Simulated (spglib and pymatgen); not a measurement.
```
CELL_PARAMETERS angstrom
      4.02916     0.00000     0.00000
     -2.01458     3.48935     0.00000
      0.00000     0.00000     9.87365
ATOMIC_POSITIONS crystal
  Na 0.00000 0.00000 0.50000
  Na 0.33333 0.66667 0.17809
  Na 0.66667 0.33333 0.82191
  Br 0.00000 0.00000 0.00000
  Cl 0.33333 0.66667 0.66106
  Cl 0.66667 0.33333 0.33894
```

Q: Give it as an XYZ file.

A: 
```xyz
6
Lattice="4.0292 0.0000 0.0000 -2.0146 3.4894 0.0000 0.0000 0.0000 9.8736" Properties=species:S:1:pos:R:3 pbc="T T T"
Na     0.0000     0.0000     4.9368
Na     0.0000     2.3262     1.7584
Na     2.0146     1.1631     8.1153
Br     0.0000     0.0000     0.0000
Cl     0.0000     2.3262     6.5271
Cl     2.0146     1.1631     3.3466
```

Structure: Materials Project mp-1221224, relaxed with DFT. (spglib and pymatgen; tolerance 0.01 Å.)
